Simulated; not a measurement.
# Photoemission of the MXene Zr3N2

What would XPS and angle-resolved spectra of the MXene Zr3N2 look like?

Program: an electronic-structure code. Level of theory: DFT, PBEsol, plane-wave PAW, default files, scalar-relativistic, in the first sound run; inputs show where later runs differ. Results are calculated unless marked as measured.

## 1. Starting point

The cell holds 5 atoms: 3 Zr and 2 N. Its edges and angles: a = 3.300 Å, b = 3.300 Å, c = 19.800 Å, α = 90.0°, β = 90.0°, γ = 120.0°. It derives from Zr3N2. How the cell was made: MXene sheet; termination: bare; lattice typed at the start. Regions: L1, 1 atom (1 Zr); L2, 1 atom (1 N); L3, 1 atom (1 Zr); in, 1 atom (1 N); rest, 1 atom (1 Zr). Vacuum lies along c.

As a file:

```cif
data_structure
_symmetry_space_group_name_H-M 'P 1'
_symmetry_Int_Tables_number 1
_cell_length_a 3.3000
_cell_length_b 3.3000
_cell_length_c 19.8000
_cell_angle_alpha 90.000
_cell_angle_beta 90.000
_cell_angle_gamma 120.000
_cell_volume 186.73
loop_
_atom_site_label
_atom_site_type_symbol
_atom_site_fract_x
_atom_site_fract_y
_atom_site_fract_z
_atom_site_occupancy
Zr1 Zr 0.33333 0.66667 0.62121 1
N2 N 0.00000 0.00000 0.56061 1
Zr3 Zr 0.66667 0.33333 0.50000 1
N4 N 0.33333 0.66667 0.43939 1
Zr5 Zr 0.00000 0.00000 0.37879 1
```

## 2. Relaxation

The cut or typed positions aren't at rest, and spectra shift with geometry, so the relaxation comes first.

Input file input.yaml:

```yaml
crystal:
  lattice:
    - [3.3, 0.0, 0.0]
    - [-1.65, 2.8578838325, 0.0]
    - [0.0, 0.0, 19.8]
  atoms:
    - { symbol: Zr, position: [0.333333333, 0.666666667, 0.621212121] }
    - { symbol: "N", position: [0.0, 0.0, 0.560606061] }
    - { symbol: Zr, position: [0.666666667, 0.333333333, 0.5] }
    - { symbol: "N", position: [0.333333333, 0.666666667, 0.439393939] }
    - { symbol: Zr, position: [0.0, 0.0, 0.378787879] }
kpoints:
  mp_grid: { grid: [12, 12, 1] }
scf:
  occupations: { method: fermi_dirac, width: 0.05 }
  n_extra_bands: 8
hamiltonian:
  xc: pbesol
  pseudopotentials: { kind: paw }
output:
  forces: true
  write_potential: true
  volumetric_format: []
relax:
  f_tol: 0.03
  max_steps: 45
  cell: { fix: [c, alpha, beta] }
```

On the command line:

```console
$ dft run input.yaml --threads 4 --pin off --max-ram 6144MiB --backend cpu --events-out ev --progress --plain --runs-dir out
```

Numbers of over 12 decimals in the logs are rounded to 6 here.

The program printed:

```text
scf.n_extra_bands = 8 over 23 filled bands (N_el = 46.0): the run solves 31 bands
Engine: dft, aarch64-unknown-linux-gnu
Pseudopotentials: kind: paw
Pseudopotential: Zr, paw, valence charge 12, recommended cutoff 420 eV (normal), Zr.paw
Pseudopotential: N, paw, valence charge 5, recommended cutoff 420 eV (normal), N.paw
Functional definition: PBEsol
  exchange = pbesol_x
  correlation = pbesol_c
Crystal: 5 atoms, lattice volume = 186.734 Å³
Basis set: ecut = 420 eV, 3715 PW (Γ), exchange–correlation on 48×48×270 points (8 copies of the dense FFT grid, shifted against one another)
Bands: 31, of which v1, the nominal top of the filled ones, is band 23 counted from 1 (22 counted from 0)
Symmetry: 12 space group operations
Space group: P-3m1 (ITA 164), of the structure as read, at distance tolerance 5.7e-5 Å
k-points: 19 of 144
Non-local potential: Zr, projectors of the file, l = 0: 3, l = 1: 2, l = 2: 2, l = 3: 2
Non-local potential: N, projectors of the file, l = 0: 2, l = 1: 2, l = 2: 1
PAW form: soft (Blöchl's): semilocal exchange-correlation on the pseudo side does not see the compensation charge
PAW frozen core: Zr, regenerated for the run's functional, and the local potential with it (the file was generated under x = pbe(κ = 0.804, μ = 0.219515), c = pbe(β = 0.066725))
PAW frozen core: N, regenerated for the run's functional, and the local potential with it (the file was generated under x = pbe(κ = 0.804, μ = 0.219515), c = pbe(β = 0.066725))
PAW one-centre angular grid: Zr, 590 points (default); XC on 64 Gauss nodes
PAW one-centre angular grid: N, 110 points (default); XC on 64 Gauss nodes
Initial density: superposition of atomic densities (neutral atoms: chi_scale 0, normalization atom), corrected by the library's trained network
Initial wavefunctions: pseudopotential atomic-orbital guess
Functional: x = pbesol(κ = 0.804, μ = 0.123457), c = pbesol(β = 0.046)
SCF iter   1: F=—  HF=-13147.969140 eV  |F-HF|=—  |Δ(HF+E_count)|=         —  Δρ=5.19e-3  dr2=1.09e-1  ethr=1.77e-3  ⟨swp⟩=7.2  Hψ=2893  notcnv=0  defer=6
preconditioner: auto → LDOS  [metal: Δε(μ)=0.033 eV  Ē_g=7.954 eV  σ=0.050 eV  W_gap=0.16  n_scr=12 (ndim 8)  ℏωp=12.7 eV  f_vac=0.535  D(μ)=6.55/eV (n_scr^D=56)  β→1.0]
SCF iter   2: F=—  HF=-13147.962711 eV  |F-HF|=—  |Δ(HF+E_count)|=   6.43e-3  Δρ=3.09e-3  dr2=3.40e-2  ethr=2.37e-4  ⟨swp⟩=3.1  Hψ=1179  notcnv=0  defer=22
SCF iter   3: F=—  HF=-13147.958421 eV  |F-HF|=—  |Δ(HF+E_count)|=   4.29e-3  Δρ=7.48e-4  dr2=1.79e-3  ethr=7.38e-5  ⟨swp⟩=2.1  Hψ=916  notcnv=0  defer=22
SCF iter   4: F=—  HF=-13147.958424 eV  |F-HF|=—  |Δ(HF+E_count)|=   3.47e-6  Δρ=2.29e-4  dr2=9.07e-5  ethr=3.90e-6  ⟨swp⟩=2.7  Hψ=982  notcnv=0  defer=22
SCF iter   5: F=—  HF=-13147.958392 eV  |F-HF|=—  |Δ(HF+E_count)|=   3.17e-5  Δρ=7.87e-5  dr2=1.53e-5  ethr=1.97e-7  ⟨swp⟩=2.8  Hψ=1090  notcnv=0  defer=22
SCF iter   6: F=—  HF=-13147.958397 eV  |F-HF|=—  |Δ(HF+E_count)|=   4.99e-6  Δρ=2.71e-5  dr2=1.78e-6  ethr=3.33e-8  ⟨swp⟩=2.0  Hψ=921  notcnv=0  defer=22
SCF iter   7: F=—  HF=-13147.958398 eV  |F-HF|=—  |Δ(HF+E_count)|=   3.37e-7  Δρ=7.94e-6  dr2=2.29e-7  ethr=3.87e-9  ⟨swp⟩=2.4  Hψ=1012  notcnv=0  defer=22
SCF iter   8: F=-13147.958398 eV  HF=-13147.958398 eV  |F-HF|=9.84e-9  |Δ(HF+E_count)|=   1.56e-7  Δρ=1.97e-6  dr2=1.32e-8  ethr=2.17e-10  ⟨swp⟩=10.8  Hψ=4426  notcnv=0
SCF 1 converged in 8 iterations: F = -13147.958398 eV  dr2 = 1.32e-8
  greatest PAW one-centre occupation: 0.996 electrons in one spin orbital (limit 2), on the Zr atom at site 4 (counted from 0), in its partial waves of l = 0
relax step   1: F+E_penalty+E_count = -13147.95839795 eV  Δ(F+E_penalty+E_count) = +0.000e0 eV  max|allowed force component| = 1.306e0 eV/Å  Δτ_max = 0.0000 Å  P = -0.373 GPa  Ω = 186.734 Å³  fix = [c, alpha, beta]  reactions: c +3.181 GPa  (8 SCF iters, dr2 threshold 1.00e-7 eV, accepted)
Crystal: 5 atoms, lattice volume = 176.039 Å³
Basis set: ecut = 420 eV, 3499 PW (Γ), exchange–correlation on 48×48×270 points (8 copies of the dense FFT grid, shifted against one another)
Initial density: handed on by an earlier stage of this run
Initial wavefunctions: those handed on with the density
SCF iter   1: F=—  HF=-13148.523448 eV  |F-HF|=—  |Δ(HF+E_count)|=         —  Δρ=1.45e-2  dr2=2.25e0  ethr=3.10e-3  ⟨swp⟩=9.3  Hψ=3138  notcnv=0  defer=4
preconditioner: auto → LDOS  [metal: Δε(μ)=0.013 eV  Ē_g=7.912 eV  σ=0.050 eV  W_gap=0.06  n_scr=12 (ndim 8)  ℏωp=13.1 eV  f_vac=0.511  D(μ)=7.61/eV (n_scr^D=82)  β→1.0]
SCF iter   2: F=—  HF=-13148.287984 eV  |F-HF|=—  |Δ(HF+E_count)|=   2.35e-1  Δρ=7.69e-3  dr2=1.13e-1  ethr=3.10e-3  ⟨swp⟩=2.9  Hψ=1077  notcnv=0  defer=20
SCF iter   3: F=—  HF=-13148.269456 eV  |F-HF|=—  |Δ(HF+E_count)|=   1.85e-2  Δρ=2.32e-3  dr2=3.69e-2  ethr=2.45e-4  ⟨swp⟩=3.1  Hψ=962  notcnv=0  defer=20
SCF iter   4: F=—  HF=-13148.266895 eV  |F-HF|=—  |Δ(HF+E_count)|=   2.56e-3  Δρ=9.51e-4  dr2=6.42e-3  ethr=8.03e-5  ⟨swp⟩=2.4  Hψ=762  notcnv=0  defer=20
SCF iter   5: F=—  HF=-13148.266275 eV  |F-HF|=—  |Δ(HF+E_count)|=   6.20e-4  Δρ=2.72e-4  dr2=3.01e-4  ethr=1.40e-5  ⟨swp⟩=2.1  Hψ=740  notcnv=0  defer=20
SCF iter   6: F=—  HF=-13148.266215 eV  |F-HF|=—  |Δ(HF+E_count)|=   6.07e-5  Δρ=9.97e-5  dr2=4.78e-5  ethr=6.55e-7  ⟨swp⟩=2.6  Hψ=989  notcnv=0  defer=20
SCF iter   7: F=—  HF=-13148.266222 eV  |F-HF|=—  |Δ(HF+E_count)|=   7.10e-6  Δρ=3.35e-5  dr2=4.65e-6  ethr=1.04e-7  ⟨swp⟩=2.2  Hψ=672  notcnv=0  defer=20
SCF iter   8: F=-13148.266224 eV  HF=-13148.266223 eV  |F-HF|=2.67e-7  |Δ(HF+E_count)|=   1.61e-6  Δρ=7.88e-6  dr2=1.55e-7  ethr=1.09e-9  ⟨swp⟩=10.6  Hψ=5100  notcnv=0
SCF 2 converged in 8 iterations: F = -13148.266224 eV  dr2 = 1.55e-7
  greatest PAW one-centre occupation: 0.997 electrons in one spin orbital (limit 2), on the Zr atom at site 4 (counted from 0), in its partial waves of l = 0
relax step   2: F+E_penalty+E_count = -13148.26622368 eV  Δ(F+E_penalty+E_count) = -3.078e-1 eV  max|allowed force component| = 5.667e-1 eV/Å  Δτ_max = 0.1925 Å  P = -0.925 GPa  Ω = 176.039 Å³  energy of the carried Pulay correction = +6.872e-3 eV  fix = [c, alpha, beta]  reactions: c -0.376 GPa  (8 SCF iters, dr2 threshold 5.00e-7 eV, accepted)
Crystal: 5 atoms, lattice volume = 173.106 Å³
Basis set: ecut = 420 eV, 3403 PW (Γ), exchange–correlation on 48×48×270 points (8 copies of the dense FFT grid, shifted against one another)
iter 1 solved again at ethr=4.38e-5 eV; its pass at ethr=3.10e-3 eV (dr2=2.01e-2 eV) is discarded
[...]
relax step   4: F+E_penalty+E_count = -13148.31847409 eV  Δ(F+E_penalty+E_count) = -1.637e-2 eV  max|allowed force component| = 1.962e-1 eV/Å  Δτ_max = 0.0528 Å  P = +1.068 GPa  Ω = 168.103 Å³  energy of the carried Pulay correction = +1.224e-2 eV  fix = [c, alpha, beta]  reactions: c -0.054 GPa  (7 SCF iters, dr2 threshold 5.00e-7 eV, accepted)
[...]
relax step   5: F+E_penalty+E_count = -13148.33480515 eV  Δ(F+E_penalty+E_count) = -1.633e-2 eV  max|allowed force component| = 1.065e-1 eV/Å  Δτ_max = 0.0362 Å  P = +0.166 GPa  Ω = 171.776 Å³  energy of the carried Pulay correction = +9.725e-3 eV  fix = [c, alpha, beta]  reactions: c +0.427 GPa  (7 SCF iters, dr2 threshold 5.00e-7 eV, accepted)
[...]
relax step   6: F+E_penalty+E_count = -13148.33617026 eV  Δ(F+E_penalty+E_count) = -1.365e-3 eV  max|allowed force component| = 3.265e-2 eV/Å  Δτ_max = 0.0124 Å  P = -0.020 GPa  Ω = 171.451 Å³  energy of the carried Pulay correction = +9.946e-3 eV  fix = [c, alpha, beta]  reactions: c -0.027 GPa  (6 SCF iters, dr2 threshold 5.00e-7 eV, accepted)
[...]
relax step   7: F+E_penalty+E_count = -13148.33627120 eV  Δ(F+E_penalty+E_count) = -1.009e-4 eV  max|allowed force component| = 3.780e-3 eV/Å  Δτ_max = 0.0024 Å  P = +0.013 GPa  Ω = 171.428 Å³  energy of the carried Pulay correction = +9.962e-3 eV  fix = [c, alpha, beta]  reactions: c +0.029 GPa  (5 SCF iters, dr2 threshold 6.66e-8 eV, accepted)
[...]
relax step   8: F+E_penalty+E_count = -13148.32999987 eV  Δ(F+E_penalty+E_count) = +6.271e-3 eV  max|allowed force component| = 3.462e-3 eV/Å  Δτ_max = 0.0000 Å  P = -0.046 GPa  Ω = 171.428 Å³  fix = [c, alpha, beta]  reactions: c -0.008 GPa  stress off target by 6.51e-2 GPa on what of the cell is left free  SCF on the basis re-selected at this cell (its energy is not comparable with the rows above)  (6 SCF iters)
[...]
relax step   9: F+E_penalty+E_count = -13148.33011931 eV  Δ(F+E_penalty+E_count) = -1.194e-4 eV  max|allowed force component| = 3.642e-4 eV/Å  Δτ_max = 0.0008 Å  P = -0.002 GPa  Ω = 171.296 Å³  energy of the carried Pulay correction = +9.174e-5 eV  fix = [c, alpha, beta]  reactions: c -0.003 GPa  (6 SCF iters, dr2 threshold 1.06e-8 eV, accepted)
iter 1 solved again at ethr=3.37e-7 eV; its pass at ethr=3.10e-3 eV (dr2=1.55e-4 eV) is discarded
SCF iter   1: F=—  HF=-13148.330136 eV  |F-HF|=—  |Δ(HF+E_count)|=         —  Δρ=2.16e-6  dr2=5.25e-9  ethr=3.37e-7  ⟨swp⟩=4.0  Hψ=4668  notcnv=0
eigensolver tolerance schedule: the retry pair's looser diagonalisation over-reported the residual by 29566.82 of it (diagonalisation noise at an unbounded share of the residual, at the tolerance the schedule requests for it); recorded, not acted on — ethr = c·dr2/N_el stays at c = 1.0e-1
preconditioner: auto → LDOS  [metal: Δε(μ)=0.022 eV  Ē_g=8.003 eV  σ=0.050 eV  W_gap=0.11  n_scr=12 (ndim 8)  ℏωp=13.3 eV  f_vac=0.511  D(μ)=6.06/eV (n_scr^D=56)  β→1.0]
SCF iter   2: F=—  HF=-13148.330057 eV  |F-HF|=—  |Δ(HF+E_count)|=   7.92e-5  Δρ=1.91e-6  dr2=5.47e-9  ethr=1.14e-11  ⟨swp⟩=5.2  Hψ=1953  notcnv=0
SCF iter   3: F=—  HF=-13148.330057 eV  |F-HF|=—  |Δ(HF+E_count)|=   1.70e-9  Δρ=5.98e-7  dr2=6.76e-10  ethr=1.14e-11  ⟨swp⟩=2.3  Hψ=828  notcnv=0
SCF iter   4: F=—  HF=-13148.330057 eV  |F-HF|=—  |Δ(HF+E_count)|=  3.64e-12  Δρ=2.01e-7  dr2=1.16e-10  ethr=1.47e-12  ⟨swp⟩=2.0  Hψ=1031  notcnv=0
SCF iter   5: F=-13148.330057 eV  HF=-13148.330057 eV  |F-HF|=1.16e-10  |Δ(HF+E_count)|=  7.75e-10  Δρ=1.29e-7  dr2=2.28e-11  ethr=1.00e-12  ⟨swp⟩=10.4  Hψ=3534  notcnv=0
SCF 10 converged in 5 iterations: F = -13148.330057 eV  dr2 = 2.28e-11
relax step  10: F+E_penalty+E_count = -13148.33005673 eV  Δ(F+E_penalty+E_count) = +6.258e-5 eV  max|allowed force component| = 3.702e-4 eV/Å  Δτ_max = 0.0000 Å  P = -0.003 GPa  Ω = 171.296 Å³  fix = [c, alpha, beta]  reactions: c -0.003 GPa  stress off target by 2.44e-3 GPa on what of the cell is left free  SCF on the basis re-selected at this cell (its energy is not comparable with the rows above)  (5 SCF iters)
basis re-selected at this cell: Δ(F+E_penalty+E_count) = +6.258e-5 eV, ΔP = -0.000 GPa vs the last step (what re-selecting the basis moved, of the pressure what is left beyond the Pulay correction that the steps carried, after the strain that the cell walked since its last selection, with what the two solves' SCF thresholds leave and, on support functions, any second-order correction that the steps lacked; it is no m [...]
WARN: The output density's exchange-correlation potential varies sharply where the density is thin. Do not read a vacuum level from v_tot or v_xc, or from such a field of the output density. On a cell that repeats whose density bears no net charge and no dipole along the vacuum's axis use v_es (v_loc + v_h of the components); under efield.dipole_correction with no amplitude use v_es + v_field, which holds any externa [...]
SCF converged after 5 iterations
Free energy (F): -13148.330057 eV
Harris-Foulkes:  -13148.330057 eV  (|F-HF|=1.16e-10)
Internal energy: -13148.282072 eV  (E = F + TS)
E sigma→0 (E₀):  -13148.306064 eV
Entropy (-TS):   -0.047985 eV (-9.597 meV/atom)
Fermi energy:    4.222302 eV
--- Per-component energies (eV) ---
  E_band       = -711.309608
  E_kinetic    = 1268.549557
  E_local      = -31820.535095  (includes V_loc(G=0)·N_el)
  E_nonlocal   = 333.088537
  E_hartree    = 15258.466567
  E_xc         = -604.003631
  E_vxc        = -727.871123  (∫ρ·V_xc dr)
  E_paw        = -8944.120054  (= ΣΔE_a)
  E_vpaw       = -281.474893  (= ΣTr[D̂ρ^β])
  E_aug_tail   = 0.000251  (compensation charges beyond the density's cutoff)
  E_ewald      = 11359.718438
  E_core_change = 0.553359  (= ΣΔE_core)
  E_smearing   = -0.047985  (= −TS)
  E_closure    = -0.000000  (closes the sum)
  Σ components = -13148.330057   (vs F -13148.330057, Δ=0.00e0)
--- Forces (eV/Å), atoms counted from 1 ---
  atom   1  Zr     0.00000000    -0.00000000    -0.00037020
  atom   2  N      0.00000000     0.00000000     0.00011607
  atom   3  Zr     0.00000000    -0.00000000     0.00000000
  atom   4  N     -0.00000000    -0.00000000    -0.00011607
  atom   5  Zr     0.00000000     0.00000000     0.00037020
  max |Σ_I F_I| component: 1.16e-17 eV/Å
--- Stress (GPa, compression-positive) ---
       -0.002442       0.000000       0.000000
        0.000000      -0.002442      -0.000000
        0.000000      -0.000000      -0.002826
  P = ⅓ Tr σ = -0.0026 GPa (-0.026 kbar)
--- Band table (eV; the first three rows and the last of 19) ---
  k-point 0: bands = [... 19 lower, 0.6403, 2.7471, 3.4576, 3.9606, 4.6088, 4.6088, 4.8311, 6.0004, ... 4 higher]
  k-point 1: bands = [... 19 lower, 0.5893, 2.8730, 3.3817, 3.9730, 4.1491, 4.7789, 5.1626, 5.4850, ... 4 higher]
  k-point 2: bands = [... 19 lower, 0.4724, 2.8760, 3.2869, 3.5605, 4.4915, 4.7846, 5.2730, 5.6023, ... 4 higher]
  k-point 18: bands = [... 19 lower, -0.5055, 3.9612, 4.1440, 4.2615, 4.2615, 6.0934, 6.0934, 6.4053, ... 4 higher]
--- Relaxed structure (8 steps of the walk, 8 accepted, 2 SCFs on fresh bases) ---
  F+E_penalty+E_count = -13148.33005673 eV   max|allowed force component| = 3.702e-4 eV/Å   (the final SCF, on the basis selected at the relaxed cell)
  cell:  # Å, volume = 171.2958 Å³
    - [3.160643, 0.0, 0]
    - [-1.580321, 2.737197, 0]
    - [0, 0, 19.8]
  atoms:
    - { symbol: Zr, position: [0.333333, 0.666667, 0.633256] }
    - { symbol: N, position: [-4.255854926092293e-17, -1.70234197095394e-17, 0.566414] }
    - { symbol: Zr, position: [0.666667, 0.333333, 0.5] }
    - { symbol: N, position: [0.333333, 0.666667, 0.433586] }
    - { symbol: Zr, position: [-4.255854926092531e-17, -1.702341970954161e-17, 0.366744] }
```

Wall time 17 s (4 threads of Arm Neoverse V1, shared host); peak memory 0.56 GiB; 64 s of CPU time.

The steps of the relaxation:

| step | energy less that of the first step (eV) | largest force component (eV/Å) | pressure (GPa) | volume (Å³) |
| --- | --- | --- | --- | --- |
| 1 | 0.0000 | 1.3063 | -0.37 | 186.73 |
| 2 | -0.3078 | 0.5667 | -0.93 | 176.04 |
| 3 | -0.3437 | 0.5358 | -0.04 | 173.11 |
| 4 | -0.3601 | 0.1962 | 1.07 | 168.10 |
| 5 | -0.3764 | 0.1065 | 0.17 | 171.78 |
| 6 | -0.3778 | 0.0326 | -0.02 | 171.45 |
| 7 | -0.3779 | 0.0038 | 0.01 | 171.43 |
| 8* | -0.3716 | 0.0035 | -0.05 | 171.43 |
| 9 | -0.3717 | 0.0004 | 0.00 | 171.30 |
| 10* | -0.3717 | 0.0004 | 0.00 | 171.30 |

Relaxation steps marked * repeat the geometry before them on a plane-wave basis chosen anew for their cell, so energy and pressure can jump there.

The run keeps the 12 symmetry operations that it works with, so distortions that break them were not tested.

```
cell as run  before  after  change
      a (Å)   3.300  3.161  -4.2 %
      b (Å)   3.300  3.161  -4.2 %
```

The atoms that moved most (Å, along periodic axes as changes of fractional coordinates times the final cell, across vacuum about the mean position):

```
atom     dx     dy      dz  length
 Zr5  0.000  0.000  -0.238   0.238
 Zr1  0.000  0.000   0.238   0.238
  N4  0.000  0.000  -0.115   0.115
  N2  0.000  0.000   0.115   0.115
```

The relaxed structure:

```xyz
5
Lattice="3.1606 0.0000 0.0000 -1.5803 2.7372 0.0000 0.0000 0.0000 19.8000" Properties=species:S:1:pos:R:3
Zr    0.0000    1.8248   12.5385
N     0.0000    0.0000   11.2150
Zr    1.5803    0.9124    9.9000
N     0.0000    1.8248    8.5850
Zr    0.0000    0.0000    7.2615
```

Numbers from this step:

| Item | Value |
| --- | --- |
| free energy | -13148.3301 eV |
| energy at zero smearing | -13148.3061 eV |
| smearing term TS | 0.04799 eV |
| Fermi energy | 4.222 eV |
| symmetry operations | 12 |
| pressure | -0.002570 GPa |
| work function, upper face | 4.508 eV |
| work function, lower face | 4.508 eV |

The relaxation ends with a largest force component of 3.7e-4 eV/Å.

(Part 1 of 4 ends here.)

[Logs are printed without paths, hosts, clocks, repeated set-up lines and the standing remarks that a program may print on its own settings, such as how far it seeks lower states.]

[Hosts, paths, dates, database ids (printed as entryN), source tags and the programs' standing remarks are cut or masked in the printed files.]

[Maps of the electrostatic potential energy from the program leave out the sawtooth potential of an applied field or a dipole correction, so their vacuum need not be flat; work functions include it.]
